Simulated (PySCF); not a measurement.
Gas-phase reaction: 3 GaCl + 2 HCl = GaH₂Cl + 2 GaCl₂

Method: PySCF energies (xtb for GFN2) plus ideal-gas RRHO corrections (1 bar). † marks an energy on the PBE0/def2-TZVP geometry and frequencies; other levels use their own. MP2 and CCSD(T) freeze the core. 6-31G* has spherical d functions here. Open shells (unrestricted): GaCl₂ (multiplicity 2); the rest are closed-shell singlets. GFN2 has no spin-polarisation term. Ga: all electrons, no relativistic terms. GaH₂Cl, GaCl₂: computed as isolated molecules; such fragments, hydroxides, amides, oligomers or adducts are transient or little studied in the gas. MP2 isn't extrapolated to the basis-set limit; its ΔH°(298 K) is -63.6 kJ in def2-SVP and -42.2 kJ in def2-TZVPP. CCSD(T) isn't extrapolated to the basis-set limit; its ΔH°(298 K) is -17.4 kJ in def2-SVP and -10.7 kJ in def2-TZVPP. The harmonic model lacks anharmonicity and excited electronic states, which grow with temperature; levels with a mode under 35 cm⁻¹ are left out. Soft modes under 120 cm⁻¹ make the harmonic entropy rough for GaCl₂.

ΔH° and ΔS° at 298 K: CCSD(T)/def2-TZVPP† -11 kJ, -225 J/K; GFN2-xTB -23 kJ, -210 J/K; HF/6-31G* -70 kJ, -229 J/K; MP2/def2-TZVPP† -42 kJ, -225 J/K; ωB97X-V/def2-TZVP† -22 kJ, -225 J/K.

Problem. With the heat capacities included, give log10 K (1 bar) at 500, 800, 1400, 1800, 2000 K from CCSD(T)/def2-TZVPP†, GFN2-xTB, HF/6-31G*, MP2/def2-TZVPP†, ωB97X-V/def2-TZVP†.

Solution. 
```tsv
T (K)	CCSD(T)/def2-TZVPP†	GFN2-xTB	HF/6-31G*	MP2/def2-TZVPP†	ωB97X-V/def2-TZVP†
500	-10.6	-8.6	-4.6	-7.3	-9.4
800	-11.0	-9.4	-7.3	-8.9	-10.2
1400	-11.1	-9.8	-9.1	-9.9	-10.7
1800	-11.1	-9.8	-9.6	-10.1	-10.7
2000	-11.0	-9.8	-9.7	-10.2	-10.7
```
